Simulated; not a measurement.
**Transmission past a defect: armchair graphene nanoribbon (N = 4, H edges), Co placed on top of one C**

What does the defect do to the conductance?

Program: an electronic-structure code. Level of theory: DFT PBE, plane waves, PAW; relaxation of a wire's period, in the first sound run; inputs show where later runs differ. Results are calculated unless marked as measured.

**1. Starting point**

The cell holds 12 atoms: 8 C and 4 H. Cell: a = 12.543 Å, b = 7.000 Å, c = 4.260 Å, α = 90.0°, β = 90.0°, γ = 90.0°. Vacuum lies along a and b. The structure's axis is c.

**2. Relaxing the period**

Band widths follow the bond lengths, so the wire is relaxed first. The atoms and the third cell vector are free; the box across stays fixed as vacuum. A Fermi-Dirac smearing is set since the result may be a metal. The pressure printed is a third of the stress's trace over the whole box, vacuum included; only the stress along the axis is relaxed.

File input.yaml:

```yaml
crystal:
  lattice:
    - [12.543, 0.0, 0.0]
    - [0.0, 7.0, 0.0]
    - [0.0, 0.0, 4.26]
  atoms:
    - { symbol: C, position: [0.352917738, 0.5, 0.0] }
    - { symbol: C, position: [0.549004172, 0.5, 0.0] }
    - { symbol: C, position: [0.352917738, 0.5, 0.333333333] }
    - { symbol: C, position: [0.549004172, 0.5, 0.333333333] }
    - { symbol: H, position: [0.720925025, 0.5, 0.374413146] }
    - { symbol: H, position: [0.279040102, 0.5, 0.458920188] }
    - { symbol: C, position: [0.450960955, 0.5, 0.5] }
    - { symbol: C, position: [0.647047389, 0.5, 0.5] }
    - { symbol: C, position: [0.450960955, 0.5, 0.833333333] }
    - { symbol: C, position: [0.647047389, 0.5, 0.833333333] }
    - { symbol: H, position: [0.279040102, 0.5, 0.874413146] }
    - { symbol: H, position: [0.720925025, 0.5, 0.958920188] }
kpoints:
  mp_grid: { grid: [1, 1, 19] }
scf:
  occupations: { method: fermi_dirac, width: 0.05 }
hamiltonian:
  xc: pbe
relax:
  cell: { fix: [a, b, alpha, beta, gamma] }
  max_steps: 60
```

The run is started by

```sh
dft run input.yaml --threads 8 --pin off --max-ram 16384MiB --backend cpu --events-out ev --progress --plain --runs-dir out
```

Numbers of over 12 decimals in the logs are rounded to 6 here.

Log:

```text
Engine: dft, aarch64-unknown-linux-gnu
Pseudopotentials: kind: paw
Pseudopotential: C, paw, valence charge 4, recommended cutoff 420 eV (normal), C.paw
Pseudopotential: H, paw, valence charge 1, recommended cutoff 420 eV (normal), H.paw
Functional definition: PBE
  parameter kappa = 0.804
  parameter beta = 0.066725
  exchange = pbe_x(kappa = kappa, mu = beta*pi^2/3)
  correlation = pbe_c(beta = beta)
Crystal: 12 atoms, lattice volume = 374.032 Å³
Basis set: ecut = 420 eV, 7325 PW (Γ), exchange–correlation on 180×96×60 points (8 copies of the dense FFT grid, shifted against one another)
Bands: 30, of which v1, the nominal top of the filled ones, is band 18 counted from 1 (17 counted from 0)
Symmetry: 8 space group operations
Space group: Pmma (ITA 51), of the structure as read, at distance tolerance 7.2e-5 Å
k-points: 10 of 19
Non-local potential: C, projectors of the file, l = 0: 2, l = 1: 2, l = 2: 1
Non-local potential: H, projectors of the file, l = 0: 2, l = 1: 1
PAW form: soft (Blöchl's): semilocal exchange-correlation on the pseudo side does not see the compensation charge
PAW one-centre angular grid: C, 110 points (default); XC on 64 Gauss nodes
PAW one-centre angular grid: H, 110 points (default); XC on 64 Gauss nodes
Initial density: superposition of atomic densities (neutral atoms: chi_scale 0, normalization atom), corrected by the library's trained network
Initial wavefunctions: pseudopotential atomic-orbital guess
Functional: x = pbe(κ = 0.804, μ = 0.219515), c = pbe(β = 0.066725)
SCF iter   1: F=—  HF=-2070.581422 eV  |F-HF|=—  |Δ(HF+E_count)|=         —  Δρ=2.40e-3  dr2=5.58e-2  ethr=1.77e-3  ⟨swp⟩=6.5  Hψ=1610  notcnv=0  defer=21
preconditioner: auto → Resta (q_TF=auto, 1.847 Å⁻¹)  ε∞=1.7  [insulator: Δε(μ)=2.362 eV  Ē_g=13.655 eV  σ=0.050 eV  W_gap=1.00  n_scr=44 (ndim 8)  ℏωp=11.5 eV  f_vac=0.666  D(μ)=0.00/eV (n_scr^D=0)  ε∞_Penn≈1.7  vacuum switching on, ρ_ref=1.4e-2 e/Å³]
SCF iter   2: F=—  HF=-2070.568323 eV  |F-HF|=—  |Δ(HF+E_count)|=   1.31e-2  Δρ=1.51e-3  dr2=8.40e-3  ethr=1.55e-4  ⟨swp⟩=2.4  Hψ=549  notcnv=0  defer=49
SCF iter   3: F=—  HF=-2070.567869 eV  |F-HF|=—  |Δ(HF+E_count)|=   4.54e-4  Δρ=6.53e-4  dr2=1.66e-3  ethr=2.33e-5  ⟨swp⟩=2.0  Hψ=457  notcnv=0  defer=49
SCF iter   4: F=—  HF=-2070.568460 eV  |F-HF|=—  |Δ(HF+E_count)|=   5.91e-4  Δρ=1.35e-4  dr2=6.39e-5  ethr=4.61e-6  ⟨swp⟩=2.6  Hψ=480  notcnv=0  defer=49
SCF iter   5: F=—  HF=-2070.568611 eV  |F-HF|=—  |Δ(HF+E_count)|=   1.51e-4  Δρ=3.44e-5  dr2=2.64e-6  ethr=1.77e-7  ⟨swp⟩=2.1  Hψ=490  notcnv=0  defer=49
SCF iter   6: F=-2070.568613 eV  HF=-2070.568613 eV  |F-HF|=7.54e-8  |Δ(HF+E_count)|=   1.27e-6  Δρ=4.59e-6  dr2=3.58e-8  ethr=2.78e-10  ⟨swp⟩=3.1  Hψ=1144  notcnv=0
SCF 1 converged in 6 iterations: F = -2070.568613 eV  dr2 = 3.58e-8
  greatest PAW one-centre occupation: 0.674 electrons in one spin orbital (limit 2), on the C atom at site 8 (counted from 0), in its partial waves of l = 0
relax step   1: F+E_penalty+E_count = -2070.56861274 eV  Δ(F+E_penalty+E_count) = +0.000e0 eV  max|allowed force component| = 2.629e0 eV/Å  Δτ_max = 0.0000 Å  P = +0.257 GPa  Ω = 374.032 Å³  fix = [a, b, alpha, beta, gamma]  reactions: a +0.246, b +0.092 GPa  (6 SCF iters, dr2 threshold 1.00e-7 eV, accepted)
Crystal: 12 atoms, lattice volume = 379.062 Å³
Basis set: ecut = 420 eV, 7441 PW (Γ), exchange–correlation on 180×96×60 points (8 copies of the dense FFT grid, shifted against one another)
Initial density: handed on by an earlier stage of this run
Initial wavefunctions: those handed on with the density
iter 1 solved again at ethr=2.60e-4 eV; its pass at ethr=3.10e-3 eV (dr2=9.36e-2 eV) is discarded
SCF iter   1: F=—  HF=-2070.808533 eV  |F-HF|=—  |Δ(HF+E_count)|=         —  Δρ=6.19e-3  dr2=9.82e-2  ethr=2.60e-4  ⟨swp⟩=3.9  Hψ=1394  notcnv=0
preconditioner: auto → Resta (q_TF=auto, 1.843 Å⁻¹)  ε∞=1.7  [insulator: Δε(μ)=2.503 eV  Ē_g=13.471 eV  σ=0.050 eV  W_gap=1.00  n_scr=44 (ndim 8)  ℏωp=11.4 eV  f_vac=0.675  D(μ)=0.00/eV (n_scr^D=0)  ε∞_Penn≈1.7  vacuum switching on, ρ_ref=1.3e-2 e/Å³]
SCF iter   2: F=—  HF=-2070.785928 eV  |F-HF|=—  |Δ(HF+E_count)|=   2.26e-2  Δρ=2.61e-3  dr2=1.21e-2  ethr=2.60e-4  ⟨swp⟩=2.6  Hψ=558  notcnv=0
SCF iter   3: F=—  HF=-2070.785381 eV  |F-HF|=—  |Δ(HF+E_count)|=   5.46e-4  Δρ=1.03e-3  dr2=2.02e-3  ethr=3.36e-5  ⟨swp⟩=2.1  Hψ=439  notcnv=0
SCF iter   4: F=—  HF=-2070.785492 eV  |F-HF|=—  |Δ(HF+E_count)|=   1.10e-4  Δρ=2.41e-4  dr2=1.07e-4  ethr=5.60e-6  ⟨swp⟩=2.1  Hψ=410  notcnv=0
SCF iter   5: F=—  HF=-2070.785635 eV  |F-HF|=—  |Δ(HF+E_count)|=   1.43e-4  Δρ=3.37e-5  dr2=3.77e-6  ethr=2.97e-7  ⟨swp⟩=2.2  Hψ=447  notcnv=0
SCF iter   6: F=-2070.785637 eV  HF=-2070.785637 eV  |F-HF|=1.21e-7  |Δ(HF+E_count)|=   1.67e-6  Δρ=7.81e-6  dr2=1.64e-7  ethr=3.33e-9  ⟨swp⟩=5.0  Hψ=975  notcnv=0
SCF 2 converged in 6 iterations: F = -2070.785637 eV  dr2 = 1.64e-7
  greatest PAW one-centre occupation: 0.675 electrons in one spin orbital (limit 2), on the C atom at site 9 (counted from 0), in its partial waves of l = 0
relax step   2: F+E_penalty+E_count = -2070.78563668 eV  Δ(F+E_penalty+E_count) = -2.170e-1 eV  max|allowed force component| = 8.073e-1 eV/Å  Δτ_max = 0.0565 Å  P = +0.050 GPa  Ω = 379.062 Å³  energy of the carried Pulay correction = -4.040e-3 eV  fix = [a, b, alpha, beta, gamma]  reactions: a +0.319, b +0.079 GPa  (6 SCF iters, dr2 threshold 1.20e-6 eV, accepted)
Crystal: 12 atoms, lattice volume = 379.464 Å³
iter 1 solved again at ethr=2.41e-5 eV; its pass at ethr=3.10e-3 eV (dr2=8.66e-3 eV) is discarded
SCF iter   1: F=—  HF=-2070.803842 eV  |F-HF|=—  |Δ(HF+E_count)|=         —  Δρ=1.88e-3  dr2=9.64e-3  ethr=2.41e-5  ⟨swp⟩=2.3  Hψ=1287  notcnv=0
preconditioner: auto → Resta (q_TF=auto, 1.843 Å⁻¹)  ε∞=1.7  [insulator: Δε(μ)=2.478 eV  Ē_g=13.480 eV  σ=0.050 eV  W_gap=1.00  n_scr=44 (ndim 8)  ℏωp=11.4 eV  f_vac=0.672  D(μ)=0.00/eV (n_scr^D=0)  ε∞_Penn≈1.7  vacuum switching on, ρ_ref=1.3e-2 e/Å³]
SCF iter   2: F=—  HF=-2070.801032 eV  |F-HF|=—  |Δ(HF+E_count)|=   2.81e-3  Δρ=7.62e-4  dr2=1.08e-3  ethr=2.41e-5  ⟨swp⟩=2.0  Hψ=435  notcnv=0
SCF iter   3: F=—  HF=-2070.800996 eV  |F-HF|=—  |Δ(HF+E_count)|=   3.57e-5  Δρ=2.51e-4  dr2=1.71e-4  ethr=3.00e-6  ⟨swp⟩=2.2  Hψ=467  notcnv=0
SCF iter   4: F=—  HF=-2070.800978 eV  |F-HF|=—  |Δ(HF+E_count)|=   1.78e-5  Δρ=7.04e-5  dr2=9.81e-6  ethr=4.76e-7  ⟨swp⟩=2.2  Hψ=466  notcnv=0
SCF iter   5: F=-2070.800981 eV  HF=-2070.800981 eV  |F-HF|=1.10e-7  |Δ(HF+E_count)|=   2.10e-6  Δρ=1.34e-5  dr2=4.25e-7  ethr=3.33e-9  ⟨swp⟩=5.0  Hψ=994  notcnv=0
SCF 3 converged in 5 iterations: F = -2070.800981 eV  dr2 = 4.25e-7
  greatest PAW one-centre occupation: 0.677 electrons in one spin orbital (limit 2), on the C atom at site 9 (counted from 0), in its partial waves of l = 0
relax step   3: F+E_penalty+E_count = -2070.80098068 eV  Δ(F+E_penalty+E_count) = -1.534e-2 eV  max|allowed force component| = 6.886e-2 eV/Å  Δτ_max = 0.0135 Å  P = +0.068 GPa  Ω = 379.464 Å³  energy of the carried Pulay correction = -4.361e-3 eV  fix = [a, b, alpha, beta, gamma]  reactions: a -0.044, b +0.077 GPa  (5 SCF iters, dr2 threshold 1.20e-6 eV, accepted)
[...]
relax step   4: F+E_penalty+E_count = -2070.80118759 eV  Δ(F+E_penalty+E_count) = -2.069e-4 eV  max|allowed force component| = 1.480e-2 eV/Å  Δτ_max = 0.0023 Å  P = +0.020 GPa  Ω = 379.644 Å³  energy of the carried Pulay correction = -4.505e-3 eV  fix = [a, b, alpha, beta, gamma]  reactions: a -0.017, b +0.077 GPa  (4 SCF iters, dr2 threshold 2.96e-7 eV, accepted)
[...]
relax step   5: F+E_penalty+E_count = -2070.80121073 eV  Δ(F+E_penalty+E_count) = -2.314e-5 eV  max|allowed force component| = 7.753e-3 eV/Å  Δτ_max = 0.0007 Å  P = +0.022 GPa  Ω = 379.645 Å³  energy of the carried Pulay correction = -4.505e-3 eV  fix = [a, b, alpha, beta, gamma]  reactions: a -0.007, b +0.077 GPa  (4 SCF iters, dr2 threshold 1.37e-8 eV, accepted)
Initial wavefunctions: pseudopotential atomic-orbital guess (no wavefunctions were taken with the density)
iter 1 solved again at ethr=3.72e-7 eV; its pass at ethr=3.10e-3 eV (dr2=1.34e-4 eV) is discarded
SCF iter   1: F=—  HF=-2070.804497 eV  |F-HF|=—  |Δ(HF+E_count)|=         —  Δρ=7.74e-5  dr2=1.67e-6  ethr=3.72e-7  ⟨swp⟩=3.8  Hψ=2571  notcnv=0
preconditioner: auto → Resta (q_TF=auto, 1.842 Å⁻¹)  ε∞=1.7  [insulator: Δε(μ)=2.460 eV  Ē_g=13.480 eV  σ=0.050 eV  W_gap=1.00  n_scr=44 (ndim 8)  ℏωp=11.4 eV  f_vac=0.672  D(μ)=0.00/eV (n_scr^D=0)  ε∞_Penn≈1.7  vacuum switching on, ρ_ref=1.3e-2 e/Å³]
SCF iter   2: F=—  HF=-2070.805454 eV  |F-HF|=—  |Δ(HF+E_count)|=   9.58e-4  Δρ=3.91e-5  dr2=3.88e-7  ethr=4.64e-9  ⟨swp⟩=2.0  Hψ=547  notcnv=0
SCF iter   3: F=—  HF=-2070.805873 eV  |F-HF|=—  |Δ(HF+E_count)|=   4.18e-4  Δρ=4.02e-6  dr2=1.63e-8  ethr=1.08e-9  ⟨swp⟩=2.0  Hψ=565  notcnv=0
SCF iter   4: F=—  HF=-2070.805882 eV  |F-HF|=—  |Δ(HF+E_count)|=   8.93e-6  Δρ=5.64e-7  dr2=8.86e-10  ethr=4.52e-11  ⟨swp⟩=2.2  Hψ=474  notcnv=0
SCF iter   5: F=—  HF=-2070.805882 eV  |F-HF|=—  |Δ(HF+E_count)|=   2.03e-9  Δρ=2.69e-7  dr2=4.57e-10  ethr=1.00e-12  ⟨swp⟩=5.6  Hψ=1050  notcnv=0
SCF iter   6: F=-2070.805882 eV  HF=-2070.805882 eV  |F-HF|=3.97e-9  |Δ(HF+E_count)|=   1.04e-9  Δρ=5.80e-8  dr2=1.22e-11  ethr=1.00e-12  ⟨swp⟩=3.2  Hψ=1126  notcnv=0
SCF 6 converged in 6 iterations: F = -2070.805882 eV  dr2 = 1.22e-11
relax step   6: F+E_penalty+E_count = -2070.80588154 eV  Δ(F+E_penalty+E_count) = -4.671e-3 eV  max|allowed force component| = 7.174e-3 eV/Å  Δτ_max = 0.0000 Å  P = +0.036 GPa  Ω = 379.645 Å³  fix = [a, b, alpha, beta, gamma]  reactions: a -0.003, b +0.096 GPa  stress off target by 1.49e-2 GPa on what of the cell is left free  SCF on the basis re-selected at this cell (its energy is not comparable with the rows above)  (6 SCF iters)
basis re-selected at this cell: Δ(F+E_penalty+E_count) = -4.671e-3 eV, ΔP = +0.014 GPa vs the last step (what re-selecting the basis moved, of the pressure what is left beyond the Pulay correction that the steps carried, after the strain that the cell walked since its last selection, with what the two solves' SCF thresholds leave and, on support functions, any second-order correction that the steps lacked; it is no m [...]
SCF converged after 6 iterations
Free energy (F): -2070.805882 eV
Harris-Foulkes:  -2070.805882 eV  (|F-HF|=3.97e-9)
Internal energy: -2070.805882 eV  (E = F + TS)
E sigma→0 (E₀):  -2070.805882 eV
Fermi energy:    -1.617628 eV
--- Per-component energies (eV) ---
  E_band       = -369.908384
  E_kinetic    = 778.857775
  E_local      = -5957.738418  (includes V_loc(G=0)·N_el)
  E_nonlocal   = 225.558442
  E_hartree    = 2580.079343
  E_xc         = -418.525073
  E_vxc        = -519.629211  (∫ρ·V_xc dr)
  E_paw        = -796.931120  (= ΣΔE_a)
  E_vpaw       = -57.110392  (= ΣTr[D̂ρ^β])
  E_aug_tail   = -0.005454  (compensation charges beyond the density's cutoff)
  E_ewald      = 1517.898623
  E_smearing   = -0.000000  (= −TS)
  E_closure    = 0.000000  (closes the sum)
  Σ components = -2070.805882   (vs F -2070.805882, Δ=0.00e0)
--- Forces (eV/Å), atoms counted from 1 ---
  atom   1  C     -0.00195172    -0.00000000     0.00717434
  atom   2  C     -0.00100623    -0.00000000    -0.00404905
  atom   3  C     -0.00195172    -0.00000000    -0.00717434
  atom   4  C     -0.00100623     0.00000000     0.00404905
  atom   5  H     -0.00128332     0.00000000    -0.00197854
  atom   6  H      0.00128332     0.00000000     0.00197854
  atom   7  C      0.00100623     0.00000000    -0.00404905
  atom   8  C      0.00195172    -0.00000000     0.00717434
  atom   9  C      0.00100623    -0.00000000     0.00404905
  atom  10  C      0.00195172    -0.00000000    -0.00717434
  atom  11  H      0.00128332     0.00000000    -0.00197854
  atom  12  H     -0.00128332     0.00000000     0.00197854
  max |Σ_I F_I| component: 8.67e-19 eV/Å
--- Stress (GPa, compression-positive) ---
       -0.003172       0.000000       0.000000
        0.000000       0.095843       0.000000
        0.000000       0.000000       0.014860
  P = ⅓ Tr σ = 0.0358 GPa (0.358 kbar)
--- Relaxed structure (5 steps of the walk, 5 accepted, 1 SCFs on fresh bases) ---
  F+E_penalty+E_count = -2070.80588154 eV   max|allowed force component| = 7.174e-3 eV/Å   (the final SCF, on the basis selected at the relaxed cell)
  cell:  # Å, volume = 379.6446 Å³
    - [12.543, 0.0, 0.0]
    - [0.0, 7.0, 0.0]
    - [0.0, 0.0, 4.323921]
  atoms:
    - { symbol: C, position: [0.354758, 0.5, 0.00825747] }
    - { symbol: C, position: [0.548979, 0.5, -0.000674905] }
    - { symbol: C, position: [0.354758, 0.5, 0.325076] }
    - { symbol: C, position: [0.548979, 0.5, 0.334008] }
    - { symbol: H, position: [0.721727, 0.5, 0.389701] }
    - { symbol: H, position: [0.278238, 0.5, 0.443633] }
    - { symbol: C, position: [0.450986, 0.5, 0.499325] }
    - { symbol: C, position: [0.645207, 0.5, 0.508257] }
    - { symbol: C, position: [0.450986, 0.5, 0.834008] }
    - { symbol: C, position: [0.645207, 0.5, 0.825076] }
    - { symbol: H, position: [0.278238, 0.5, 0.889701] }
    - { symbol: H, position: [0.721727, 0.5, 0.943633] }
```

It took 6.3 s on 8 threads of Arm Neoverse V1, shared host; peak memory 0.92 GiB.

Step by step:

| step | energy less that of the first step (eV) | largest force component (eV/Å) | pressure (GPa) | volume (Å³) |
| --- | --- | --- | --- | --- |
| 1 | 0.0000 | 2.6294 | 0.26 | 374.03 |
| 2 | -0.2170 | 0.8073 | 0.05 | 379.06 |
| 3 | -0.2324 | 0.0689 | 0.07 | 379.46 |
| 4 | -0.2326 | 0.0148 | 0.02 | 379.64 |
| 5 | -0.2326 | 0.0078 | 0.02 | 379.64 |
| 6* | -0.2373 | 0.0072 | 0.04 | 379.64 |

Relaxation steps marked * repeat the geometry before them on a plane-wave basis chosen anew for their cell, so energy and pressure can jump there.

The run keeps the 8 symmetry operations that it works with, so distortions that break them were not tested.

| cell as run | before | after | change |
| --- | --- | --- | --- |
| c (Å) | 4.260 | 4.324 | +1.5 % |

The atoms that moved most (Å, along periodic axes as changes of fractional coordinates times the final cell, across vacuum about the mean position):

| atom | dx | dy | dz | length |
| --- | --- | --- | --- | --- |
| H12 | 0.010 | 0.000 | -0.066 | 0.067 |
| H6 | -0.010 | 0.000 | -0.066 | 0.067 |
| H5 | 0.010 | 0.000 | 0.066 | 0.067 |
| H11 | -0.010 | 0.000 | 0.066 | 0.067 |
| C1 | 0.023 | 0.000 | 0.036 | 0.043 |
| C8 | -0.023 | 0.000 | 0.036 | 0.043 |
| C3 | 0.023 | 0.000 | -0.036 | 0.043 |
| C10 | -0.023 | 0.000 | -0.036 | 0.043 |

Numbers from this step:

```
cell length along the wire : 4.324 Å
```

The cell's length comes to 4.324 Å with spin left out.

(Continued in part 2 of 5.)

[Logs are printed without paths, hosts, clocks, repeated set-up lines and the standing remarks that a program may print on its own settings, such as how far it seeks lower states.]

[Hosts, paths, dates, database ids (printed as entryN), source tags and the programs' standing remarks are cut or masked in the printed files.]
